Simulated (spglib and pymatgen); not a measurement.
A powder of NaCd₄As₃ is trigonal.

Simulated powder pattern, Co Kα, λ = 1.79026 Å (kinematic, ideal powder, no thermal factors, no anomalous dispersion; the 18 strongest lines at most, above 1 %, up to 2θ = 90°):

```csv
2θ (°),I/Imax (%)
9.02,30
26.47,35
26.99,17
27.29,19
29.01,9.9
30.44,46
40.61,100
46.30,12
46.40,97
48.37,19
54.67,17
56.51,8.0
63.33,27
67.64,22
69.70,8.9
82.04,26
86.05,17
87.84,7.9
```

### Question
Assign Miller indices and find the cell.

### Answer
Centring R, a = 4.5447 Å, b = 4.5447 Å, c = 34.1504 Å, α = 90.00°, β = 90.00°, γ = 120.00°. Lines: 9.02° (0003), 26.47° (1 0 -1 1), 26.99° (0 1 -1 2), 27.29° (0009), 29.01° (1 0 -1 4), 30.44° (0 1 -1 5), 40.61° (1 0 -1 10), 46.30° (0 0 0 15), 46.40° (1 1 -2 0), 48.37° (1 0 -1 13), 54.67° (1 1 -2 9), 56.51° (2 0 -2 5), 63.33° (0 2 -2 10), 67.64° (1 1 -2 15), 69.70° (0 1 -1 20), 82.04° (2 1 -3 10), 86.05° (3 0 -3 0), 87.84° (1 0 -1 25). The structure behind the pattern has space group R-3m, hexagonal axes (No. 166); the lines alone need not fix it.

The structure is the DFT-relaxed one (GGA, GGA+U or r2SCAN) of Materials Project entry mp-1078578. Worked out with spglib and pymatgen to 0.01 Å.
